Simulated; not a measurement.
Trial structure: Ga(Me)3(NH3) (intended: bonds 3 C–Ga, 9 C–H, 1 Ga–N, 3 H–N), positions of C6 and N14 exchanged.

```xyz
17

Ga    -0.2746     0.1410     0.2237
C      0.0028     2.1369    -0.1017
H      1.0127     2.3707    -0.4558
H     -0.1455     2.7095     0.8196
H     -0.7004     2.5358    -0.8391
C      1.3573    -0.6735    -1.1097
H      1.4285    -0.2733     2.2148
H      0.5052    -1.7495     1.9203
H     -0.2174    -0.4167     2.8038
C     -1.8215    -0.7879    -0.7288
H     -2.7863    -0.4022    -0.3873
H     -1.8350    -1.8676    -0.5533
H     -1.7908    -0.6305    -1.8116
N      0.4360    -0.6577     1.9599
H      1.3261    -1.6889    -1.0846
H      2.2772    -0.3741    -0.7997
H      1.2255    -0.3722    -2.0706
```
Charge 0, spin multiplicity 1.

Q: Where does a relaxation with PBE0/def2-TZVP, restricted take it?

A: After 21 energy evaluations the energy has fallen by 1.84 eV and it is the intended molecule with like atoms exchanged. The end point (C3v): minimum.

Final geometry:
```xyz
17

Ga    -0.0631     0.0959    -0.3080
C     -0.0159     2.0721    -0.0205
H      0.9583     2.4167     0.3399
H     -0.7779     2.4076     0.6897
H     -0.2082     2.5957    -0.9618
C      1.5037    -0.7519    -1.2115
H      1.2474    -0.1763     2.0624
H      0.3945    -1.5551     1.8077
H     -0.3624    -0.2159     2.3797
C     -1.8489    -0.7711    -0.5308
H     -2.5852    -0.3971     0.1872
H     -1.7985    -1.8595    -0.4287
H     -2.2472    -0.5650    -1.5288
N      0.3574    -0.5440     1.7459
H      1.5077    -1.8408    -1.1027
H      2.4577    -0.3702    -0.8349
H      1.4804    -0.5414    -2.2850
```

Bonds are judged by distance (1.2 times the sum of covalent radii, 1.32 for bridging hydrogen, 1.5 where pieces are held stiffly; atoms across a flat four-ring of two O, N, S or halogen bridges, and doubly bridged s-block atoms, are not joined).
